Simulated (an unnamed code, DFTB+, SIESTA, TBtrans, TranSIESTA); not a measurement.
## 1,6-hexanediamine between two Ag chains (relaxed at zero bias, lead layers held): electron transport

A study of how the conductance of 1,6-hexanediamine between two Ag chains (relaxed at zero bias, lead layers held) changes with the level of theory. The current runs along the third cell vector; the first and last atoms are layers of the leads.

Program: SIESTA 5.4.2, the unnamed code, TranSIESTA 5.4.2, TBtrans 5.4.2 and DFTB+ 25.1. Level of theory: PBE, numerical atomic orbitals (DZP), PseudoDojo norm-conserving files converted to PSML; other levels are named step by step, in the first sound run; inputs show where later runs differ. Results are calculated unless marked as measured.

This is a report of a sequence of runs, with most program output left out.

### Step 1. Set-up

The cell holds 34 atoms: 10 Ag, 16 H, 2 N and 6 C. Cell: a = 11.899 Å, b = 10.454 Å, c = 35.870 Å, α = 90.0°, β = 90.0°, γ = 90.0°. Regions: left electrode layer, 3 atoms (3 Ag); scattering region, 28 atoms (4 Ag, 16 H, 2 N and 6 C); right electrode layer, 3 atoms (3 Ag). Vacuum lies along a and b. The structure's axis is c.

### Step 2. Relaxing the channel

Contact distances set the coupling to the leads, so they are relaxed before any transport step; the lead layers are held so that they stay copies of the electrode cell.

The input, RELAX.fdf:

```
SystemLabel RELAX
NumberOfAtoms 34
NumberOfSpecies 4
%block ChemicalSpeciesLabel
  1 47 Ag
  2 1 H
  3 7 N
  4 6 C
%endblock ChemicalSpeciesLabel
LatticeConstant 1.0 Ang
%block LatticeVectors
  11.899370 0.000000 0.000000
  0.000000 10.453947 0.000000
  0.000000 0.000000 35.869835
%endblock LatticeVectors
AtomicCoordinatesFormat Ang
%block AtomicCoordinatesAndAtomicSpecies
  5.949685 5.226974 1.330000 1
  5.949685 5.226974 3.990000 1
  5.949685 5.226974 6.650000 1
  5.949685 5.226974 9.310000 1
  5.949685 5.226974 11.970000 1
  7.832134 4.203476 12.587665 2
  7.152780 4.194792 13.347376 3
  6.771632 3.250000 13.378657 2
  8.260674 5.499706 14.545150 2
  7.827942 4.495299 14.604028 4
  8.649370 3.786042 14.753745 2
  6.014603 5.117724 15.602395 2
  6.841452 4.415404 15.767859 4
  6.405336 3.409625 15.817887 2
  7.961006 5.745430 17.050795 2
  7.526468 4.739426 17.097250 4
  8.352447 4.037641 17.265406 2
  5.714537 5.361110 18.095937 2
  6.541287 4.660402 18.264819 4
  6.107836 3.653966 18.312061 2
  7.658831 5.993361 19.544294 2
  7.225483 4.986470 19.594054 4
  8.053983 4.286278 19.759650 2
  5.411104 5.606099 20.604344 2
  6.238308 4.904735 20.758062 4
  5.806972 3.899776 20.819839 2
  7.302100 6.149017 21.975917 2
  6.893259 5.216342 22.023787 3
  7.673128 4.576775 22.171720 2
  5.949685 5.226974 23.899835 1
  5.949685 5.226974 26.559835 1
  5.949685 5.226974 29.219835 1
  5.949685 5.226974 31.879835 1
  5.949685 5.226974 34.539835 1
%endblock AtomicCoordinatesAndAtomicSpecies
XC.Functional GGA
XC.Authors PBE
PAO.BasisSize DZP
PAO.EnergyShift 0.01 Ry
PAO.SplitNorm 0.15
Mesh.Cutoff 300 Ry
ElectronicTemperature 800 K
Spin non-polarized
MaxSCFIterations 100
SCF.MustConverge false
SCF.DM.Tolerance 0.0002
SCF.H.Tolerance 0.002 eV
SCF.Mixer.Method Pulay
SCF.Mixer.Weight 0.1
SCF.Mixer.History 10
WriteMullikenPop 1
%block kgrid.MonkhorstPack
  1 0 0 0.0
  0 1 0 0.0
  0 0 3 0.0
%endblock kgrid.MonkhorstPack
MD.TypeOfRun Broyden
MD.Steps 40
MD.MaxForceTol 0.05 eV/Ang
MD.MaxDispl 0.15 Ang
Geometry.Must.Converge false
WriteForces true
WriteMDXmol true
%block Geometry.Constraints
  atom [1 -- 3]
  atom [32 -- 34]
%endblock Geometry.Constraints
```

Started as:

```bash
> OMP_NUM_THREADS=1 mpirun -n 2 siesta RELAX.fdf > relax.out
```

The steps of the relaxation (22 of 29):

```tsv
step	energy less that of the first step (eV)
1	0.0000
2	-0.2386
4	-0.4650
5	-0.4871
6	-0.5247
8	-0.5839
9	-0.5916
10	-0.5978
12	-0.6126
13	-0.6244
14	-0.6287
16	-0.6333
17	-0.6352
18	-0.6363
20	-0.6370
21	-0.6373
22	-0.6370
24	-0.6341
25	-0.6331
26	-0.6322
28	-0.6308
29	-0.6304
```

The atoms that moved most (Å):

```tsv
atom	dx	dy	dz	length
Ag5	-0.076	0.073	-0.214	0.238
Ag30	-0.012	-0.022	0.235	0.236
H6	0.076	-0.110	-0.074	0.153
N7	0.052	-0.051	-0.074	0.104
Ag31	-0.031	0.001	0.095	0.100
Ag4	-0.034	0.034	-0.086	0.099
H29	0.023	0.010	0.090	0.093
H27	0.030	0.035	0.075	0.088
```

Final coordinates:

```cif
data_structure
_symmetry_space_group_name_H-M 'P 1'
_symmetry_Int_Tables_number 1
_cell_length_a 11.8994
_cell_length_b 10.4539
_cell_length_c 35.8698
_cell_angle_alpha 90.000
_cell_angle_beta 90.000
_cell_angle_gamma 90.000
_cell_volume 4462.04
loop_
_atom_site_label
_atom_site_type_symbol
_atom_site_fract_x
_atom_site_fract_y
_atom_site_fract_z
_atom_site_occupancy
Ag1 Ag 0.50000 0.50000 0.03708 1
Ag2 Ag 0.50000 0.50000 0.11124 1
Ag3 Ag 0.50000 0.50000 0.18539 1
Ag4 Ag 0.49718 0.50321 0.25714 1
Ag5 Ag 0.49363 0.50701 0.32774 1
H6 H 0.66462 0.39157 0.34886 1
N7 N 0.60551 0.39638 0.37004 1
H8 H 0.56866 0.30676 0.37125 1
H9 H 0.69450 0.52759 0.40354 1
C10 C 0.65949 0.42871 0.40599 1
H11 H 0.73223 0.36353 0.41210 1
H12 H 0.50456 0.49011 0.43283 1
C13 C 0.57566 0.42261 0.43837 1
H14 H 0.53756 0.32458 0.43963 1
H15 H 0.66983 0.55097 0.47498 1
C16 C 0.63126 0.45324 0.47603 1
H17 H 0.70290 0.38568 0.48096 1
H18 H 0.47737 0.51313 0.50426 1
C19 C 0.54914 0.44578 0.50906 1
H20 H 0.51111 0.34783 0.51030 1
H21 H 0.64391 0.57474 0.54526 1
C22 C 0.60570 0.47679 0.54651 1
H23 H 0.67743 0.40927 0.55137 1
H24 H 0.45350 0.53797 0.57620 1
C25 C 0.52536 0.47034 0.57999 1
H26 H 0.48753 0.37286 0.58255 1
H27 H 0.61618 0.59153 0.61474 1
N28 N 0.58068 0.50116 0.61587 1
H29 H 0.64679 0.43875 0.62063 1
Ag30 Ag 0.49895 0.49785 0.67284 1
Ag31 Ag 0.49742 0.50006 0.74311 1
Ag32 Ag 0.50000 0.50000 0.81461 1
Ag33 Ag 0.50000 0.50000 0.88876 1
Ag34 Ag 0.50000 0.50000 0.96292 1
```

This step gave:

```yaml
free_energy: -43950.8196 eV
fermi_energy: -3.272 eV
orbitals: 374
largest_force_component_on_a_free_atom: 0.04873 eV/Å
geometry_steps: 30
```

The path lists 29 of the run's 30 geometries; the energy of the last one is missing from the table. From the first geometry to the last the energy changes by -0.629 eV.

### Step 3. The same cell by plane waves

This step: PBE, plane waves with PAW; transmission by layers (unnamed code).

Plane waves have no basis tied to the atoms, so this run checks the orbital bases from outside. It uses PAW potentials and a periodic cell whose end atoms stand for the leads. Level: PBE, plane waves with PAW; transmission by layers.

The input, input.yaml:

```yaml
crystal:
  lattice:
    - [11.8993698466, 0.0, 0.0]
    - [0.0, 10.4539474066, 0.0]
    - [0.0, 0.0, 35.8698347693]
  atoms:
    - { symbol: Ag, position: [0.5000000065, 0.5000000285, 0.0370785093] }
    - { symbol: Ag, position: [0.5000000065, 0.5000000285, 0.1112355277] }
    - { symbol: Ag, position: [0.5000000065, 0.5000000285, 0.1853925462] }
    - { symbol: Ag, position: [0.4971822344, 0.5032085923, 0.2571423537] }
    - { symbol: Ag, position: [0.493629187, 0.5070122049, 0.3277434827] }
    - { symbol: H, position: [0.6646236214, 0.3915733426, 0.3488622437] }
    - { symbol: "N", position: [0.6055060082, 0.3963775422, 0.3700360029] }
    - { symbol: H, position: [0.5686579354, 0.3067559075, 0.3712467202] }
    - { symbol: H, position: [0.6944957641, 0.527593736, 0.4035421941] }
    - { symbol: C, position: [0.6594942258, 0.4287096424, 0.4059900275] }
    - { symbol: H, position: [0.7322330225, 0.3635272939, 0.4121030072] }
    - { symbol: H, position: [0.5045551333, 0.4901081253, 0.4328276078] }
    - { symbol: C, position: [0.5756553609, 0.4226060462, 0.4383746714] }
    - { symbol: H, position: [0.537556715, 0.3245845565, 0.4396347335] }
    - { symbol: H, position: [0.6698342136, 0.5509713041, 0.4749827199] }
    - { symbol: C, position: [0.6312645277, 0.4532406699, 0.4760318953] }
    - { symbol: H, position: [0.7029007484, 0.3856816154, 0.4809580946] }
    - { symbol: H, position: [0.4773699434, 0.5131308053, 0.5042562976] }
    - { symbol: C, position: [0.5491425445, 0.4457798164, 0.5090596123] }
    - { symbol: H, position: [0.5111095387, 0.3478258599, 0.5102954215] }
    - { symbol: H, position: [0.6439094791, 0.5747392179, 0.5452594777] }
    - { symbol: C, position: [0.6057006615, 0.4767853316, 0.546505797] }
    - { symbol: H, position: [0.6774332074, 0.4092702069, 0.5513674599] }
    - { symbol: H, position: [0.4534980117, 0.5379692214, 0.576200389] }
    - { symbol: C, position: [0.5253635033, 0.4703404499, 0.5799910556] }
    - { symbol: H, position: [0.4875265808, 0.3728587515, 0.582550658] }
    - { symbol: H, position: [0.616183108, 0.5915347438, 0.6147389129] }
    - { symbol: "N", position: [0.5806825461, 0.5011567902, 0.6158744284] }
    - { symbol: H, position: [0.6467857048, 0.4387471772, 0.6206253774] }
    - { symbol: Ag, position: [0.4989549411, 0.4978504295, 0.672842105] }
    - { symbol: Ag, position: [0.4974212921, 0.5000632549, 0.7431060202] }
    - { symbol: Ag, position: [0.5000000065, 0.5000000285, 0.8146074604] }
    - { symbol: Ag, position: [0.5000000065, 0.5000000285, 0.8887644789] }
    - { symbol: Ag, position: [0.5000000065, 0.5000000285, 0.9629214974] }
kpoints:
  mp_grid: { grid: [1, 1, 3] }
hamiltonian:
  xc: pbe
scf:
  occupations: { method: fermi_dirac, width: 0.05 }
output:
  transmission:
    leads: [[0, 1]]
    e_range: [-2.0, 2.0]
    de: 0.05
    kmesh: [1, 1]
    reduced_basis: true
  write_potential: true
  write_density: true
  volumetric_format: npy
```

Started as:

```bash
> dft run input.yaml --threads 2 --pin off --max-ram 4096MiB --backend cpu --events-out ev --progress --plain --runs-dir out
```

Wall time 5.9 s (2 threads); peak memory 0.4 GiB.

The run ended with an error.

The program's message: “Error: memory limit exceeded: the `transmission` phase of `transmission` needs 5.05 GiB against the run's memory maximum of 4.00 GiB; largest carriers: transmission 4.28 GiB, source scf tables 0.45 Gi …”

### Step 4. The electrode

This step: PBE, numerical atomic orbitals (DZP), PseudoDojo norm-conserving files converted to PSML; periodic bulk run (SIESTA 5.4.2).

System of this step: principal layer of the lead. The cell holds 3 atoms: 3 Ag. Cell: a = 11.899 Å, b = 10.454 Å, c = 7.980 Å, α = 90.0°, β = 90.0°, γ = 90.0°. Vacuum lies along a and b. The structure's axis is c.

First the electrode alone: a periodic run of one principal layer, saved for the self-energies. Its Fermi level is the reference for all that follows.

The input, ELEC.fdf:

```
SystemLabel ELEC
NumberOfAtoms 3
NumberOfSpecies 4
%block ChemicalSpeciesLabel
  1 47 Ag
  2 1 H
  3 7 N
  4 6 C
%endblock ChemicalSpeciesLabel
LatticeConstant 1.0 Ang
%block LatticeVectors
  11.899370 0.000000 0.000000
  0.000000 10.453947 0.000000
  0.000000 0.000000 7.980000
%endblock LatticeVectors
AtomicCoordinatesFormat Ang
%block AtomicCoordinatesAndAtomicSpecies
  5.949685 5.226974 1.330000 1
  5.949685 5.226974 3.990000 1
  5.949685 5.226974 6.650000 1
%endblock AtomicCoordinatesAndAtomicSpecies
XC.Functional GGA
XC.Authors PBE
PAO.BasisSize DZP
PAO.EnergyShift 0.01 Ry
PAO.SplitNorm 0.15
Mesh.Cutoff 300 Ry
ElectronicTemperature 300 K
Spin non-polarized
MaxSCFIterations 200
SCF.MustConverge true
SCF.DM.Tolerance 0.0001
SCF.H.Tolerance 0.001 eV
SCF.Mixer.Method Pulay
SCF.Mixer.Weight 0.1
SCF.Mixer.History 10
WriteMullikenPop 1
%block kgrid.MonkhorstPack
  1 0 0 0.0
  0 1 0 0.0
  0 0 38 0.0
%endblock kgrid.MonkhorstPack
Diag.ParallelOverK true
TS.HS.Save true
TS.DE.Save true
```

Started as:

```bash
> OMP_NUM_THREADS=1 mpirun -n 2 siesta ELEC.fdf > dzp.lead.out
```

Numbers from this step:

| Property | Result |
| --- | --- |
| free energy | -12644.3601 eV |
| Fermi energy | -4.182 eV |
| orbitals | 57 |
| largest coupling past the next principal layer | 0 eV |

SIESTA lists orbital radii in bohr. The longest on the lead's atoms, 6.90 bohr, is 3.65 Å, so two such orbitals overlap up to 7.30 Å; the nearest atoms of layers two apart are 10.64 Å apart. The projectors of the pseudopotentials let the Hamiltonian reach a little farther than the overlap.

The open system couples each principal layer to its neighbours alone. The stored Hamiltonian has no element past the next layer.

### Step 5. The junction at zero bias, case PBE, DZP

This step: PBE, numerical atomic orbitals (DZP), PseudoDojo norm-conserving files converted to PSML; open system by non-equilibrium Green functions (TranSIESTA 5.4.2).

System of this step: 1,6-hexanediamine between two Ag chains as built, then relaxed. The cell holds 34 atoms: 10 Ag, 16 H, 2 N and 6 C. Its edges and angles: a = 11.899 Å, b = 10.454 Å, c = 35.870 Å, α = 90.0°, β = 90.0°, γ = 90.0°. Regions: left electrode layer, 3 atoms (3 Ag); scattering region, 28 atoms (4 Ag, 16 H, 2 N and 6 C); right electrode layer, 3 atoms (3 Ag). Vacuum lies along a and b. The structure's axis is c.

Now the junction itself. A periodic cycle gives a start, then the density is found from Green functions with open boundaries, summed on a complex contour that starts below the deepest valence shell.

The input, DEV.fdf:

```
SystemLabel DEV
NumberOfAtoms 34
NumberOfSpecies 4
%block ChemicalSpeciesLabel
  1 47 Ag
  2 1 H
  3 7 N
  4 6 C
%endblock ChemicalSpeciesLabel
LatticeConstant 1.0 Ang
%block LatticeVectors
  11.899370 0.000000 0.000000
  0.000000 10.453947 0.000000
  0.000000 0.000000 35.869835
%endblock LatticeVectors
AtomicCoordinatesFormat Ang
%block AtomicCoordinatesAndAtomicSpecies
  5.949685 5.226974 1.330000 1
  5.949685 5.226974 3.990000 1
  5.949685 5.226974 6.650000 1
  5.916155 5.260516 9.223654 1
  5.873876 5.300279 11.756105 1
  7.908602 4.093487 12.513631 2
  7.205140 4.143710 13.273130 3
  6.766671 3.206810 13.316559 2
  8.264062 5.515437 14.474992 2
  7.847566 4.481708 14.562795 4
  8.713112 3.800295 14.782067 2
  6.003888 5.123565 15.525455 2
  6.849936 4.417901 15.724427 4
  6.396586 3.393190 15.769625 2
  7.970605 5.759825 17.037552 2
  7.511650 4.738154 17.075185 4
  8.364076 4.031895 17.251887 2
  5.680402 5.364242 18.087590 2
  6.534450 4.660159 18.259884 4
  6.081881 3.636153 18.304212 2
  7.662117 6.008294 19.558367 2
  7.207456 4.984289 19.603073 4
  8.061028 4.278489 19.777460 2
  5.396341 5.623902 20.668213 2
  6.251495 4.916914 20.804183 4
  5.801259 3.897846 20.895996 2
  7.332191 6.183873 22.050583 2
  6.909756 5.239067 22.091314 3
  7.696342 4.586640 22.261730 2
  5.937249 5.204502 24.134735 1
  5.919000 5.227635 26.655090 1
  5.949685 5.226974 29.219835 1
  5.949685 5.226974 31.879835 1
  5.949685 5.226974 34.539835 1
%endblock AtomicCoordinatesAndAtomicSpecies
XC.Functional GGA
XC.Authors PBE
PAO.BasisSize DZP
PAO.EnergyShift 0.01 Ry
PAO.SplitNorm 0.15
Mesh.Cutoff 300 Ry
ElectronicTemperature 300 K
Spin non-polarized
MaxSCFIterations 200
SCF.MustConverge true
SCF.DM.Tolerance 0.002
SCF.H.Tolerance 0.03 eV
TS.SCF.DM.Tolerance 0.0001
TS.SCF.H.Tolerance 2.205e-04 Ry
SCF.Mixer.Method Pulay
SCF.Mixer.Weight 0.1
SCF.Mixer.History 10
WriteMullikenPop 1
%block kgrid.MonkhorstPack
  1 0 0 0.0
  0 1 0 0.0
  0 0 5 0.0
%endblock kgrid.MonkhorstPack
%block TS.Elecs
  Left
  Right
%endblock TS.Elecs
%block TS.Elec.Left
  HS ELEC.TSHS
  DM-init bulk
  chemical-potential Left
  semi-inf-direction -A3
  electrode-position 1
  bulk true
  Eta 0.0001 eV
  Out-of-core true
  tbt.Out-of-core false
%endblock TS.Elec.Left
%block TS.Elec.Right
  HS ELEC.TSHS
  DM-init bulk
  chemical-potential Right
  semi-inf-direction +A3
  electrode-position end -1
  bulk true
  Eta 0.0001 eV
  Out-of-core true
  tbt.Out-of-core false
%endblock TS.Elec.Right
%block TS.ChemPots
  Left
  Right
%endblock TS.ChemPots
%block TS.ChemPot.Left
  mu V/2
  contour.eq
    begin
      C-Left
      T-Left
    end
%endblock TS.ChemPot.Left
%block TS.Contour.C-Left
  part circle
  from -110.0 eV + V/2 to -10 kT + V/2
  points 40
  method g-legendre
%endblock TS.Contour.C-Left
%block TS.Contour.T-Left
  part tail
  from prev to inf
  points 10
  method g-fermi
%endblock TS.Contour.T-Left
%block TS.ChemPot.Right
  mu -V/2
  contour.eq
    begin
      C-Right
      T-Right
    end
%endblock TS.ChemPot.Right
%block TS.Contour.C-Right
  part circle
  from -110.0 eV - V/2 to -10 kT - V/2
  points 40
  method g-legendre
%endblock TS.Contour.C-Right
%block TS.Contour.T-Right
  part tail
  from prev to inf
  points 10
  method g-fermi
%endblock TS.Contour.T-Right
TS.Elecs.Neglect.Principal true
TS.Contours.Eq.Pole 2.5 eV
%block TS.Contours.nEq
  neq
%endblock TS.Contours.nEq
%block TS.Contour.nEq.neq
  part line
  from -|V|/2 - 5 kT to |V|/2 + 5 kT
  delta 0.02 eV
  method mid-rule
%endblock TS.Contour.nEq.neq
SaveElectrostaticPotential true
DM.UseSaveDM true
SolutionMethod transiesta
TS.Voltage 0 eV
TS.SCF.dQ.Converge false
TS.Contours.nEq.Eta 0.005 eV
```

Started as:

```bash
> OMP_NUM_THREADS=1 mpirun -n 2 siesta DEV.fdf > dzp.scf0.out
```

Numbers from this step:

```yaml
orbitals: 374
excess_charge_of_the_open_region: -0.131 e
```

The open region is not held to a fixed charge; it ends 0.13 electron under neutrality, which is much: levels can be shifted.

[end of part 1 of 3]

[Logs are printed without paths, hosts, clocks, repeated set-up lines and the standing remarks that a program may print on its own settings, such as how far it seeks lower states.]

[Hosts, paths, dates, database ids (printed as entryN), source tags and the programs' standing remarks are cut or masked in the printed files.]
